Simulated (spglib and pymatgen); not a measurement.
Film: Ba2CuWO6, I4/m (No. 87), a = b = 5.6131 Å, c = 9.0028 Å, α = β = γ = 90.00°.

Substrate: MgO, Fm-3m (No. 225), a = b = c = 4.1940 Å, α = β = γ = 90.00°; face (111).

Problem. Find a small coincidence cell for low-index faces of Ba2CuWO6 on MgO (111), and its misfit.

Solution. Several could match; the one computed here: lattice matching after Zur and McGill, cells up to 250 Å², about 3 % in length and 1 % in angle, strain as put on the film; geometry alone, chemistry at the interface ignored.

| film face | film meshes | substrate meshes | area (Å²) | side 1 (Å) | side 2 (Å) | angle (°) | strain 1 (%) | strain 2 (%) |
|---|---|---|---|---|---|---|---|---|
| (001) | 5 | 21 | 159.9 | 7.85 | 20.76 | 79.1 | -1.2 | +2.6 |
| (100) | none | – | – | – | – | – | – | – |
| (110) | 4 | 18 | 137.1 | 8.90 | 15.41 | 90.0 | -1.2 | -2.9 |
| (101) | 8 | 30 | 228.5 | 14.83 | 15.69 | 79.1 | -1.2 | -2.9 |

MgO: Structure: Materials Project mp-1265, relaxed with DFT.

The structure is the DFT-relaxed one (GGA, GGA+U or r2SCAN) of Materials Project entry mp-505618. By spglib and pymatgen, symprec 0.01 Å.
